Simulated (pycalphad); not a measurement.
Phase fractions of Al-74.65Ti (wt.%)

Source of the numbers: pycalphad with the COST 507 light-alloy database (1999); pressure 1 atm. These are 1990s assessments: newer ones move some temperatures and phases. Phase fractions are per mole of atoms. Kinetics are ignored, which matters at the lower temperatures.

```tsv
T (K)	liquid	bcc	hcp	ALM_D019	ALTI
1960	1.000	-	-	-	-
1880	-	1.000	-	-	-
1640	-	0.224	0.776	-	-
1200	-	-	-	1.000	-
1120	-	-	-	0.969	0.031
1040	-	-	-	0.914	0.086
960	-	-	-	0.866	0.134
880	-	-	-	0.823	0.177
800	-	-	-	0.786	0.214
720	-	-	-	0.752	0.248
640	-	-	-	0.722	0.278
560	-	-	-	0.695	0.305
```

Database names, with the compositions (at.%) that they take in these runs: ALM_D019: Ti 62-68 Al 32-38; ALTI: Ti 50 Al 49.
